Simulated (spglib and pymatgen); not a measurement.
## V3Sb: one structure

```cif
data_Sb2V6
_chemical_formula_sum 'V6 Sb2'
_space_group_name_H-M_alt 'Pm-3n'
_space_group_IT_number 223
_space_group_name_Hall '-P 4n 2 3'
_cell_length_a 4.90963
_cell_length_b 4.90963
_cell_length_c 4.90963
_cell_angle_alpha 90.000
_cell_angle_beta 90.000
_cell_angle_gamma 90.000
loop_
_atom_site_label
_atom_site_type_symbol
_atom_site_symmetry_multiplicity
_atom_site_Wyckoff_symbol
_atom_site_fract_x
_atom_site_fract_y
_atom_site_fract_z
_atom_site_occupancy
V1 V 6 c 0.00000 0.50000 0.25000 1
Sb1 Sb 2 a 0.00000 0.00000 0.00000 1
```

Task: Which lines does a powder of this crystal give with Mo Kα radiation (λ = 0.71073 Å)?

Result: Simulated powder pattern, Mo Kα, λ = 0.71073 Å (kinematic, ideal powder, no thermal factors, no anomalous dispersion; the 30 strongest lines at most, above 1 %, up to 2θ = 45°):

| 2θ (°) | I/Imax (%) | hkl |
|---|---|---|
| 11.75 | 35 | (110) |
| 16.65 | 44 | (200) |
| 18.63 | 44 | (210) |
| 20.42 | 100 | (211) |
| 23.63 | 6.1 | (220) |
| 26.46 | 8.9 | (310) |
| 30.26 | 9.2 | (320) |
| 31.43 | 53 | (321) |
| 33.66 | 13 | (400) |
| 35.77 | 5.5 | (411)+(330) |
| 37.77 | 14 | (420) |
| 38.74 | 7.4 | (421) |
| 39.69 | 12 | (332) |
| 41.54 | 2.2 | (422) |
| 43.32 | 5.8 | (431)+(510) |

Structure: Materials Project mp-1555, relaxed with DFT. Worked out with spglib and pymatgen to 0.01 Å.
